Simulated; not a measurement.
Consider Ba vacancy in Ba2CdS3 (Pnma), charge state -2. Level of theory: PBE, PAW (plane waves to 420 eV).

Settings: 48 host sites, the relaxed PBE lattice, the Γ point alone, smearing 0.01 eV, spin-restricted, no image-charge correction. Energies are static. Spin-orbit coupling is left out. The charge state is imposed; whether it is stable for some Fermi level was not computed. Forms of the defect that were not tried may lie lower. The order of the sites in energy changes with the mesh.

Image 5 of the converged band (a nearby Ba atom hops onto the vacant site), 1.84 eV above the start, with the true forces in eV/Å:

```xyz
47
Lattice="9.023 0.000 0.000 0.000 8.750 0.000 0.000 0.000 17.433" Properties=species:S:1:pos:R:3:forces:R:3 pbc="T T T"
Ba     2.275     5.476     7.764    0.0054    0.0000    0.0959
Ba     6.633     3.307     9.528    0.0222    0.0091    0.0859
Ba     6.633     7.645     9.528    0.0227   -0.0087    0.0861
Ba     2.134     3.294    16.620   -0.0065    0.0033   -0.0208
Ba     2.134     7.659    16.620   -0.0066   -0.0034   -0.0209
Ba     6.880     1.102     0.769   -0.0005   -0.0001   -0.0126
Ba     6.874     5.477     0.711    0.0015    0.0000   -0.0131
Ba     8.362     1.102    13.642    0.0198    0.0001    0.0143
Ba     8.221     5.477    13.785    0.0105    0.0001    0.0158
Ba     0.740     3.270     3.738    0.0126    0.0020   -0.0198
Ba     0.740     7.683     3.738    0.0128   -0.0018   -0.0197
Ba     5.231     3.263     5.019   -0.0016    0.0135   -0.0256
Ba     5.231     7.690     5.019   -0.0014   -0.0135   -0.0255
Ba     2.839     1.101     9.564   -0.2868    0.0003   -1.5530
Ba     3.911     5.476    12.601   -0.0117    0.0001    0.0407
Cd     5.583     3.163    15.087    0.0007   -0.0037   -0.0060
Cd     5.583     7.790    15.087    0.0004    0.0034   -0.0059
Cd     3.419     1.102     2.212    0.0014    0.0000   -0.0050
Cd     3.437     5.476     2.205   -0.0047    0.0000    0.0030
Cd     7.954     1.101     6.516    0.0026    0.0001   -0.0134
Cd     7.884     5.476     6.384    0.0088   -0.0001    0.0238
Cd     1.126     3.551    11.100    0.0385   -0.1173    0.0908
Cd     1.126     7.402    11.099    0.0381    0.1179    0.0909
S      4.338     1.102    16.051    0.0039    0.0001    0.0234
S      4.363     5.477    15.803    0.0066    0.0001    0.0281
S      4.757     3.305     1.693    0.0031    0.0006    0.0369
S      4.757     7.648     1.693    0.0032   -0.0005    0.0370
S      0.171     3.315     6.961    0.0380   -0.0214    0.0211
S      0.171     7.638     6.962    0.0380    0.0213    0.0211
S      8.939     1.102    10.458   -0.0097   -0.0006    0.0115
S      8.682     5.476    10.283    0.0774    0.0000   -0.0013
S      5.601     1.101     7.580   -0.0141    0.0000    0.0013
S      5.579     5.476     7.418    0.0021    0.0000    0.0202
S      3.508     3.795    10.052   -0.0071   -0.0987    0.2680
S      3.508     7.157    10.051   -0.0069    0.0986    0.2684
S      7.903     3.258    16.224   -0.0080   -0.0052    0.0339
S      7.903     7.695    16.224   -0.0078    0.0052    0.0342
S      1.083     1.102     1.209    0.0006   -0.0001    0.0269
S      1.107     5.477     1.203   -0.0042   -0.0002    0.0231
S      6.268     3.303    12.654    0.0404    0.0182    0.0181
S      6.268     7.650    12.654    0.0409   -0.0185    0.0183
S      2.912     1.102     4.695   -0.0028    0.0000    0.0343
S      2.870     5.476     4.707   -0.0082    0.0000    0.0333
S      7.372     1.101     3.977   -0.0012    0.0001    0.0203
S      7.357     5.477     3.860    0.0097    0.0000    0.0316
S      1.555     3.414    13.545   -0.0357    0.0382    0.0920
S      1.556     7.540    13.544   -0.0359   -0.0388    0.0925
```
